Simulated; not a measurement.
Breaking a bond: Mo(Cp)2(H)2, C₁₀H₁₂Mo, singlet. The C2–H23 bond (C2 also carries C, C, Mo; H23 carries nothing else) is stretched with both fragments frozen at the PBE0/def2-SVP, def2 effective core potentials past Kr optimised geometry.

RKS-PBE = restricted PBE/def2-SVP, def2 effective core potentials past Kr run with an electronic-structure code; UKS-PBE = unrestricted PBE/def2-SVP, def2 effective core potentials past Kr; UKS-CAM-B3LYP = unrestricted CAM-B3LYP/def2-SVP, def2 effective core potentials past Kr; UKS-PBE0 = unrestricted PBE0/def2-SVP, def2 effective core potentials past Kr.

Energies relative to the lowest point of each curve near equilibrium, in kcal/mol; the last columns give the difference from UKS-PBE0:

| R / Å | RKS-PBE | UKS-PBE | UKS-CAM-B3LYP | UKS-PBE0 | RKS-PBE − UKS-PBE0 | UKS-PBE − UKS-PBE0 | UKS-CAM-B3LYP − UKS-PBE0 |
|---|---|---|---|---|---|---|---|
| 0.89 | 25.7 | 25.7 | 24.4 | 24.7 | 1.0 | 1.0 | -0.3 |
| 0.96 | 9.6 | 9.6 | 8.7 | 8.9 | 0.7 | 0.7 | -0.2 |
| 1.01 | 3.5 | 3.5 | 2.9 | 3.0 | 0.5 | 0.5 | -0.1 |
| 1.06 | 0.5 | 0.5 | 0.3 | 0.3 | 0.2 | 0.2 | 0.0 |
| 1.09 | 0.0 | 0.0 | 0.0 | 0.0 | 0.0 | 0.0 | 0.0 |
| 1.13 | 0.4 | 0.4 | 0.7 | 0.7 | -0.3 | -0.3 | 0.0 |
| 1.16 | 1.4 | 1.4 | 2.0 | 1.9 | -0.5 | -0.5 | 0.0 |
| 1.23 | 5.6 | 5.6 | 6.7 | 6.6 | -1.0 | -1.0 | 0.1 |
| 1.30 | 11.5 | 11.5 | 13.1 | 13.1 | -1.6 | -1.6 | 0.1 |
| 1.43 | 24.9 | 24.9 | 27.7 | 27.6 | -2.7 | -2.7 | 0.1 |
| 1.60 | 43.8 | 43.8 | 48.5 | 48.2 | -4.4 | -4.4 | 0.2 |
| 1.80 | 64.5 | 64.5 | 71.8 | 71.2 | -6.6 | -6.6 | 0.7 |
| 2.02 | 83.2 | 83.2 | 93.5 | 92.5 | -9.3 | -9.3 | 1.0 |
| 2.27 | 99.0 | 98.2 | 107.4 | 106.1 | -7.1 | -8.0 | 1.3 |
| 2.68 | 115.8 | 108.0 | 116.1 | 113.9 | 1.9 | -5.9 | 2.2 |
| 3.18 | 127.0 | 111.0 | 118.9 | 116.1 | 10.9 | -5.1 | 2.8 |

RKS-PBE is furthest from UKS-PBE0 at 3.18 (10.9 kcal/mol, above); its mean absolute difference over the points is 3.0 kcal/mol.

UKS-PBE is furthest from UKS-PBE0 at 2.02 (-9.3 kcal/mol, below); its mean absolute difference over the points is 3.0 kcal/mol.

UKS-CAM-B3LYP is furthest from UKS-PBE0 at 3.18 (2.8 kcal/mol, above); its mean absolute difference over the points is 0.6 kcal/mol.

The restricted form behind RKS-PBE keeps the bonding electrons paired and can't separate into open-shell fragments. The unrestricted solution behind UKS-PBE changes between 2.27 and 2.68 Å, which can leave a kink. The unrestricted determinant behind UKS-PBE is spin-contaminated at 2.27 to 3.18 Å (<S²> up to 1.0, against 0.00 for a pure singlet). The unrestricted determinant behind UKS-CAM-B3LYP, UKS-PBE0 is spin-contaminated at 2.02 to 3.18 Å (<S²> up to 1.0, against 0.00 for a pure singlet).
